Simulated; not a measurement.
C3H4O, SMILES `C1[C@@H]2O[C@H]12` (charge 0, multiplicity 1).

Calculation: LC-ωPBE/cc-pVTZ // B3LYP-D3(BJ)/def2-TZVP.

Input for the program:
```yaml
crystal:
  periodic: [false, false, false]
  atoms:
    - { symbol: C, position_ang: [0.853222, 0.001601, 0.223469] }
    - { symbol: C, position_ang: [-0.423478, 0.708313, -0.120349] }
    - { symbol: O, position_ang: [-1.256597, 0.021966, 0.8442] }
    - { symbol: C, position_ang: [-0.428516, -0.709665, -0.090953] }
    - { symbol: H, position_ang: [1.616973, -0.017128, -0.549045] }
    - { symbol: H, position_ang: [1.206552, 0.021639, 1.250655] }
    - { symbol: H, position_ang: [-0.778867, 1.453198, -0.80939] }
    - { symbol: H, position_ang: [-0.78929, -1.479923, -0.748586] }
basis:
  gaussian: { orbitals: cc-pVTZ }
hamiltonian:
  xc: lc_wpbe
```

Output:

```
Functional definition: LC-wPBE
899 factors; their error is unknown
281 factors; integrals over basis functions are off by at most 2.0e-5 eV
mean field evaluation 1: about -5215.7456 eV, gradient 3.7e1 eV
mean field evaluation 2: about -5216.6958 eV, gradient 3.3e1 eV
mean field evaluation 4: about -5218.4144 eV, gradient 2.1e0 eV
mean field evaluation 8: about -5218.4282 eV, gradient 5.5e-2 eV
mean field evaluation 16: about -5218.4027 eV, gradient 5.3e-5 eV
mean field -5218.40270945 eV, -191.7727624117 hartree, gradient 5.3e-5 eV, S^2 0.000000; 0 other end points of the search recorded, 0 dependent functions left out
reference -5218.40270945 eV, -191.7727624119 hartree; 15, 15 occupied and 161, 161 virtual orbitals, 899 factors
Total energy: -5218.40270945 eV, -191.7727624119 hartree
```
